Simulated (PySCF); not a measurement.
Sn(Et)(OH)2(OEt), SMILES C[CH2][Sn]([OH])([O]CC)[OH] (C4H12O3Sn), GFN2-xTB optimised geometry.

```
20

C     -2.19    -2.81     0.99
C     -1.39    -2.04     2.02
O     -0.17    -1.55     1.54
Sn     0.14    -0.27     0.00
O     -0.31    -1.18    -1.70
O      2.10    -0.27     0.00
C     -0.79     1.73     0.00
C     -0.15     2.65    -1.01
H     -2.47    -2.16     0.17
H     -3.09    -3.22     1.45
H     -1.59    -3.62     0.59
H     -1.11    -2.70     2.85
H     -2.00    -1.22     2.43
H      0.42    -1.68    -2.07
H      2.47    -0.73     0.76
H     -0.68     2.11     1.02
H     -1.85     1.57    -0.22
H     -0.27     2.26    -2.02
H     -0.63     3.62    -0.97
H      0.91     2.77    -0.82
```

Density from PySCF with PBE0/def2-SVP, def2 effective core potentials past Kr at that geometry. The core electrons that the potentials of Sn replace are not part of the density.

Minimum of the electron density along straight lines between bonded atoms, close to the bond critical point (lines longer than 1.1 times the sum of covalent radii, or with two minima, are not listed):

| bond | length / Å | ρ at the minimum / e bohr⁻³ | ∇²ρ there / e bohr⁻⁵ | position (fraction from the first atom) |
|---|---|---|---|---|
| C1–C2 | 1.519 | 0.251 | -0.59 | 0.50 |
| C2–O3 | 1.398 | 0.262 | -0.39 | 0.34 |
| O3–Sn4 | 2.023 | 0.097 | 0.49 | 0.49 |
| Sn4–O5 | 1.977 | 0.108 | 0.58 | 0.51 |
| Sn4–O6 | 1.967 | 0.110 | 0.60 | 0.51 |
| Sn4–C7 | 2.212 | 0.094 | 0.08 | 0.51 |
| C7–C8 | 1.508 | 0.247 | -0.56 | 0.51 |
| C1–H9 | 1.088 | 0.275 | -1.00 | 0.62 |
| C1–H10 | 1.086 | 0.276 | -1.00 | 0.62 |
| C1–H11 | 1.086 | 0.277 | -1.02 | 0.63 |
| C2–H12 | 1.097 | 0.280 | -1.05 | 0.63 |
| C2–H13 | 1.097 | 0.279 | -1.02 | 0.62 |
| O5–H14 | 0.957 | 0.354 | -2.32 | 0.81 |
| O6–H15 | 0.958 | 0.354 | -2.34 | 0.82 |
| C7–H16 | 1.089 | 0.276 | -1.01 | 0.63 |
| C7–H17 | 1.088 | 0.276 | -1.01 | 0.63 |
| C8–H18 | 1.086 | 0.279 | -1.03 | 0.63 |
| C8–H19 | 1.090 | 0.275 | -1.00 | 0.62 |
| C8–H20 | 1.086 | 0.278 | -1.03 | 0.63 |
